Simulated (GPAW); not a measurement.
**MnZn3: exchange couplings by hand from total energies**

Aim: get Heisenberg couplings of MnZn3 from the energies of collinear orders, with pencil and paper, and test them on an order left out of the fit.

Method: PBE; plane waves with GPAW's PAW setups, scalar-relativistic, in GPAW 26.7.0.

### Step 1. Set-up

It takes space group Pm-3m (No. 221, cubic). The conventional cell has a = 3.860 Å, b = 3.860 Å, c = 3.860 Å, α = 90.00°, β = 90.00°, γ = 90.00°. Nearest to Mn lie 12 Zn at 2.73 Å. Nearest to Zn lie 4 Mn at 2.73 Å and 8 Zn at 2.73 Å. Farther neighbours are not listed.

### Step 2. The parallel order

All energies count from this run.

File order1.py:

```python
import json
import numpy as np
from ase import Atoms
from ase.parallel import paropen, parprint
from gpaw import GPAW

atoms = Atoms(['Mn', 'Zn', 'Zn', 'Zn'],
    cell=[[3.86, 0.0, 0.0],
         [0.0, 3.86, 0.0],
         [0.0, 0.0, 3.86]],
    scaled_positions=[[0.0, 0.0, 0.0],
         [0.0, 0.5, 0.5],
         [0.5, 0.0, 0.5],
         [0.5, 0.5, 0.0]],
    pbc=True,
    magmoms=[3.5, 0.0, 0.0, 0.0])
atoms.calc = GPAW(mode={'name': 'pw', 'ecut': 550},
    xc='PBE',
    kpts={'size': (8, 8, 8), 'gamma': True},
    occupations={'name': 'fermi-dirac', 'width': 0.05},
    convergence={'density': 0.0001, 'energy': 1e-05},
    maxiter=200,
    symmetry={'tolerance': 1e-4},
    txt='order1.txt')
e = atoms.get_potential_energy(force_consistent=True)
res = {'free_energy': e, 'energy_sigma0': atoms.get_potential_energy(), 'fermi_energy': atoms.calc.get_fermi_level()}
res['moments'] = atoms.get_magnetic_moments().tolist()
res['total'] = atoms.get_magnetic_moment()
parprint('site moments (muB):', np.round(res['moments'], 3))
parprint(f"total moment: {res['total']:.3f} muB")
parprint(f'free energy: {e:.6f} eV')
atoms.calc.write('order1.gpw')
n = atoms.calc.get_pseudo_density()
up, down = (atoms.calc.get_pseudo_density(spin=i) for i in (0, 1))
np.savez('grids.npz', density=n, spin=up - down)
with paropen('results.json', 'w') as f:
    json.dump(res, f)
```

Started as:

```sh
$ OMP_NUM_THREADS=1 mpirun -n 2 gpaw python order1.py > order1.log
```

The program printed:

```text
site moments (muB): [ 2.994 -0.079 -0.079 -0.079]
total moment: 2.807 muB
free energy: -13.328885 eV

--- order1.txt ---
Input parameters:
  mode=PW(ecut=550),
  convergence={'density': 0.0001, 'energy': 1e-05},
  kpts=MonkhorstPack(size=(8, 8, 8), gamma=True),
  maxiter=200,
  occupations=Occupations(name='fermi-dirac', width=0.05),
  symmetry=Symmetry(tolerance=0.0001),
  xc=XC(name='PBE')

[...]
|         22 |         5.575 |     1.000 |         6.861 |     0.966 |
[...]
|         31 |        16.188 |     0.000 |        15.979 |     0.000 |
|         32 |        16.188 |     0.000 |        15.979 |     0.000 |
|         33 |        16.188 |     0.000 |        15.979 |     0.000 |
|        ... |               |           |               |           |
|         36 |        17.548 |     0.000 |        17.933 |     0.000 |

No gap
No difference between direct/indirect transitions

[key lines of the parts left out:]
Free energy:     -13.328885
Converged in 12 steps
dipole moment: (-16.019959, -16.019959, -16.019959)  # |e|*Ang
Fermi level: 7.028
```

Elapsed: 52 s, on 2 MPI ranks of Arm Neoverse V1, shared host; peak memory 0.44 GiB.

Spin moment in the augmentation sphere by atom:

| atom | spin moment in the augmentation sphere (μB) |
| --- | --- |
| Mn1 | 2.99 |
| Zn2 | -0.08 |
| Zn3 | -0.08 |
| Zn4 | -0.08 |

This step gave:

```
magnetization : 2.807 μB
final state   : ferromagnetic
```

After 12 cycles the largest moment stands at 2.99 μB.

### Step 3. The orders used for the fit

The other orders were run with the same settings, on meshes that hold the same points. Free energies (smearing 0.05 eV, its entropy term included) are divided by the number of Mn atoms; q is in fractions of the reciprocal vectors of the first run's cell.

| order | atoms | mesh | free energy (eV) | eV per Mn | largest moment (μB) |
| --- | --- | --- | --- | --- | --- |
| F + | 4 | 8×8×8 | -13.3289 | -13.3289 | 2.99 |
| AF q=(0,0,1/2) +- | 8 | 8×8×4 | -26.6821 | -13.3410 | 2.86 |

### Step 4. Counting neighbours

With E = −Σ J e_i·e_j over ordered pairs of unit vectors, turning a neighbour from parallel to opposed costs 2J a Mn atom. So an order lies 2 Σ n J over the parallel one, n being the opposed neighbours in each shell.

| shell | distance (Å) | neighbours | opposed in AF q=(0,0,1/2) +- | opposed in AF q=(1/2,1/2,1/2) +- |
| --- | --- | --- | --- | --- |
| J1 | 3.86 | 6 | 2 | 6 |
| J2 | 5.46 | 12 | 8 | 0 |

Only J1 is kept.

### Step 5. Solving

```
2 × 2 × J1 = -12.16 meV    (AF q=(0,0,1/2) +-)
J1 = -3.04 meV
```

### Step 6. The test

The couplings now give the orders that were left out:

```
2 × 6 × (-3.04) = -36.48 meV    (AF q=(1/2,1/2,1/2) +-)
```

The runs themselves:

| order | atoms | mesh | free energy (eV) | eV per Mn | largest moment (μB) | over the parallel order (meV) | foretold (meV) |
| --- | --- | --- | --- | --- | --- | --- | --- |
| AF q=(1/2,1/2,1/2) +- | 8 | 4×8×8 | -26.2529 | -13.1265 | 2.77 | +202.43 | -36.48 |

### Step 7. One more shell

The miss asks for the next shell, which takes one more order into the fit and leaves none for a test.

```
2 × 2 × J1 + 2 × 8 × J2 = -12.16 meV    (AF q=(0,0,1/2) +-)
2 × 6 × J1 = +202.43 meV    (AF q=(1/2,1/2,1/2) +-)
J1 = +16.87 meV
J2 = -4.98 meV
```

### Step 8. What came out

| Item | Value |
| --- | --- |
| J1 (Mn–Mn at 3.86 Å) | -3.04 meV |
| largest miss on the orders left out | 239 meV |
| J1 with 2 shells | 16.9 meV |
| J2 with 2 shells | -4.98 meV |

What this shows: The model misses the order left out by 239 meV, 111 % of the span of the orders, so it fails: these couplings alone don't describe the crystal. With the next shell added the couplings are J1 = +16.87 and J2 = -4.98 meV, untested. The first dropped shell that the test feels is J2 at 5.46 Å. The site moments spread by 7.6 % over the orders. In a metal couplings reach far, and the mesh was not tested. The couplings are effective ones: further shells with opposed neighbours are folded into them or show in the miss. No mean-field temperature is given: it needs a model that holds, an unfrustrated order and couplings in all three dimensions. 1 further start of the session is not used here: unfinished, off the typed pattern, on another mesh, or unable to test the next shell.

[Logs and program files are shortened in this print: banners, set-up blocks, solver, clock and traceback lines can be left out without a mark of their own.]

[Logs are printed without paths, hosts, clocks, repeated set-up lines and the standing remarks that a program may print on its own settings, such as how far it seeks lower states.]

[Hosts, paths, dates, database ids (printed as entryN), source tags and the programs' standing remarks are cut or masked in the printed files.]

[Where a cell is said to come from a database of computed structures, the database is the Materials Project.]
